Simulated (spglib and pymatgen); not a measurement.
A powder of V$_{5}$Ge$_{3}$B is hexagonal.

Simulated powder pattern, Mo Kα, λ = 0.71073 Å (kinematic, ideal powder, no thermal factors, no anomalous dispersion; the 18 strongest lines at most, above 1 %, up to 2θ = 45°):

```csv
2θ (°),I/Imax (%)
6.44,8.4
13.93,11
16.65,21
17.09,20
19.03,100
19.40,42
20.09,66
21.11,12
23.96,8.6
24.84,27
28.07,11
30.51,23
32.62,7.7
33.66,7.8
34.54,9.3
35.62,7.8
36.83,17
39.14,8.4
```

Question: Assign Miller indices and find the cell.

Answer: Centring P, a = b = 7.306 Å, c = 4.910 Å, α = β = 90.00°, γ = 120.00°. Lines: 6.44° (1 0 -1 0), 13.93° (1 1 -2 1), 16.65° (0002), 17.09° (2 1 -3 0), 19.03° (2 1 -3 1), 19.40° (3 0 -3 0), 20.09° (1 1 -2 2), 21.11° (2 0 -2 2), 23.96° (2 2 -4 1), 24.84° (3 1 -4 1), 28.07° (2 2 -4 2), 30.51° (2 1 -3 3), 32.62° (5 0 -5 0), 33.66° (0004), 34.54° (3 1 -4 3), 35.62° (4 2 -6 1), 36.83° (5 0 -5 2), 39.14° (3 0 -3 4). The structure behind the pattern has space group P6₃/mcm (No. 193); the lines alone need not fix it.

The structure is the DFT-relaxed one (GGA, GGA+U or r2SCAN) of Materials Project entry mp-1106398. Worked out with spglib and pymatgen to 0.01 Å.
